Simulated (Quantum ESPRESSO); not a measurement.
**Worked example: self-consistent single point of V (Im-3m, 1 atom in the cell) in Quantum ESPRESSO**

Computed with PBE, PseudoDojo standard norm-conserving (PBE) pseudopotentials (plane waves; Quantum ESPRESSO).

Input as run:

```fortran
&CONTROL
   calculation = 'scf'
   prefix = 'pwscf'
   outdir = './out'
   pseudo_dir = './'
   tprnfor = .true.
   tstress = .true.
/
&SYSTEM
   ibrav = 3
   celldm(1) = 5.697240807
   nat = 1
   ntyp = 1
   ecutwfc = 85
   occupations = 'smearing'
   smearing = 'gaussian'
   degauss = 0.0073499
/
&ELECTRONS
   conv_thr = 1.0e-11
/
ATOMIC_SPECIES
V     50.9415  V.upf
ATOMIC_POSITIONS {angstrom}
V     0.000000000    0.000000000    0.000000000
K_POINTS {automatic}
15 15 15  0 0 0
```

The program printed (abridged):

```
     G-vector sticks info
     --------------------
     sticks:   dense  smooth     PW     G-vecs:    dense   smooth      PW
     Sum         623     623    197                 9861     9861    1721

     bravais-lattice index     =            3
     lattice parameter (alat)  =       5.6972  a.u.
     unit-cell volume          =      92.4621 (a.u.)^3
     number of atoms/cell      =            1
     number of atomic types    =            1
     number of electrons       =        13.00
     number of Kohn-Sham states=           11
     kinetic-energy cutoff     =      85.0000  Ry
     charge density cutoff     =     340.0000  Ry
     scf convergence threshold =      1.0E-11
     mixing beta               =       0.7000
     number of iterations used =            8  plain     mixing
     Exchange-correlation= PBE
                           (   1   4   3   4   0   0   0)

     crystal axes: (cart. coord. in units of alat)
               a(1) = (   0.500000   0.500000   0.500000 )
               a(2) = (  -0.500000   0.500000   0.500000 )
               a(3) = (  -0.500000  -0.500000   0.500000 )

     reciprocal axes: (cart. coord. in units 2 pi/alat)
               b(1) = (  1.000000  0.000000  1.000000 )
               b(2) = ( -1.000000  1.000000  0.000000 )
               b(3) = (  0.000000 -1.000000  1.000000 )

     ./V.upf
     Pseudo is Norm-conserving + core correction, Zval = 13.0
     Using radial grid of 1536 points,  6 beta functions with:

     atomic species   valence    mass     pseudopotential
     V                13.00    50.94150     V ( 1.00)

     48 Sym. Ops., with inversion, found

   Cartesian axes

     site n.     atom                  positions (alat units)
         1        V      tau(   1) = (   0.0000000   0.0000000   0.0000000  )

     number of k points=   120  Gaussian smearing, width (Ry)=  0.0073

     Number of k-points >= 100: set verbosity='high' to print them.

     Dense  grid:     9861 G-vectors     FFT dimensions: (  30,  30,  30)

     Initial potential from superposition of free atoms

     starting charge      12.9990, renormalised to      13.0000

     Self-consistent Calculation

     iteration #  1     ecut=    85.00 Ry     beta= 0.70
     Davidson diagonalization with overlap
     ethr =  1.00E-02,  avg # of iterations =  3.0

     Threshold (ethr) on eigenvalues was too large:
     Diagonalizing with lowered threshold

     Davidson diagonalization with overlap
     ethr =  4.75E-04,  avg # of iterations =  1.1

     total energy              =    -147.59021018 Ry
     estimated scf accuracy    <       0.06597084 Ry

     iteration #  2     ecut=    85.00 Ry     beta= 0.70
     Davidson diagonalization with overlap
     ethr =  5.07E-04,  avg # of iterations =  2.1

     total energy              =    -147.60897397 Ry
     estimated scf accuracy    <       0.04454375 Ry

     iteration #  3     ecut=    85.00 Ry     beta= 0.70
     Davidson diagonalization with overlap
     ethr =  3.43E-04,  avg # of iterations =  1.9

     total energy              =    -147.61765718 Ry
     estimated scf accuracy    <       0.00007997 Ry

   [... 5 blocks of this kind left out ...]

     iteration #  9     ecut=    85.00 Ry     beta= 0.70
     Davidson diagonalization with overlap
     ethr =  1.04E-11,  avg # of iterations =  1.7

     total energy              =    -147.61772819 Ry
     estimated scf accuracy    <          6.2E-11 Ry

     iteration # 10     ecut=    85.00 Ry     beta= 0.70
     Davidson diagonalization with overlap
     ethr =  4.74E-13,  avg # of iterations =  2.1

     End of self-consistent calculation

     Number of k-points >= 100: set verbosity='high' to print the bands.

     the Fermi energy is    16.3459 ev

!    total energy              =    -147.61772819 Ry
     estimated scf accuracy    <          4.6E-12 Ry
     smearing contrib. (-TS)   =      -0.00055014 Ry
     internal energy E=F+TS    =    -147.61717804 Ry

     The total energy is F=E-TS. E is the sum of the following terms:
     one-electron contribution =     -45.82715231 Ry
     hartree contribution      =      29.04472382 Ry
     xc contribution           =     -22.88241371 Ry
     ewald contribution        =    -107.95233584 Ry

     convergence has been achieved in  10 iterations

     Forces acting on atoms (cartesian axes, Ry/au):

     atom    1 type  1   force =     0.00000000    0.00000000    0.00000000

     Total force =     0.000000     Total SCF correction =     0.000000

          total   stress  (Ry/bohr**3)                   (kbar)     P=      -33.42
  -0.00022719  -0.00000000  -0.00000000          -33.42       -0.00       -0.00
  -0.00000000  -0.00022719   0.00000000           -0.00      -33.42        0.00
  -0.00000000   0.00000000  -0.00022719           -0.00        0.00      -33.42

   JOB DONE.
```

The run converged in 10 iterations.

The starting cell has typed, rounded lattice constants, without a prior relaxation at this level. Its lattice was rescaled by up to half a per cent. Spin polarisation is off. With a pressure of about -3 GPa the cell is away from its equilibrium volume at this level.
